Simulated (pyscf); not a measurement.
PySCF, gas phase, ωB97X-D3(BJ)/def2-SVP geometries. MP2 and CC: frozen core, UHF for open shells. ΔMP2 is the change of the MP2 total energy from the triple- to the quadruple-zeta basis.

List the bond dissociation enthalpies at 298 K of H₃C–CH₂–F from CCSD(T)/def2-TZVPP + ΔMP2(QZVPP), from the weakest bond up.

C–C to CH₃• + •H₂C–F: 3.99 eV; C–H to H₃C–CH•–F + H•: 4.30 eV; C–H to •H₂C–CH₂–F + H•: 4.45 eV; C–F to •H₂C–CH₃ + F•: 4.85 eV. Ring and multiple bonds, and those that leave no two simple radicals, are not listed. Other isomers of •H₂C–CH₂–F, •H₂C–CH₃, H₃C–CH•–F were not searched in full and may lie lower. The CCSD(T) − MP2 part came from the unnamed code, without density fitting, on the same reference. Left out: the spin-orbit lowering of F.
